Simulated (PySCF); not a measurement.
Gas-phase reaction: ethylsilane + C2H6 + C2H3Cl → SiH2Cl + 3 C2H5

Computed with PySCF (xtb for GFN2) and rigid-rotor harmonic-oscillator thermochemistry at 1 bar. † marks an energy on the PBE0/def2-TZVP geometry and frequencies; other levels use their own. Open shells (unrestricted): SiH2Cl (multiplicity 2), C2H5 (multiplicity 2); the rest are closed-shell singlets. GFN2 has no spin-polarisation term. B3LYP is the form with VWN-RPA correlation. SiH2Cl: computed as isolated molecules; such fragments, hydroxides, amides, oligomers or adducts are transient or little studied in the gas.

```json
[
 {"level": "B3LYP/def2-TZVP†", "ΔH°(298 K), kJ": "[?]"},
 {"level": "GFN2-xTB", "ΔH°(298 K), kJ": "633"},
 {"level": "PBE/def2-SVP", "ΔH°(298 K), kJ": "468"},
 {"level": "PBE0/def2-QZVP†", "ΔH°(298 K), kJ": "[?]"},
 {"level": "PBE0/def2-SVP†", "ΔH°(298 K), kJ": "447"},
 {"level": "PBE0/def2-TZVP", "ΔH°(298 K), kJ": "[?]"},
 {"level": "LDA/def2-TZVP†", "ΔH°(298 K), kJ": "554"},
 {"level": "ωB97M-V/def2-TZVP†", "ΔH°(298 K), kJ": "[?]"}
]
```

Question: Some entries are withheld; supply them.

Answer: 
- B3LYP/def2-TZVP†, ΔH°(298 K), kJ: 440
- PBE0/def2-QZVP†, ΔH°(298 K), kJ: 439
- PBE0/def2-TZVP, ΔH°(298 K), kJ: 440
- ωB97M-V/def2-TZVP†, ΔH°(298 K), kJ: 489
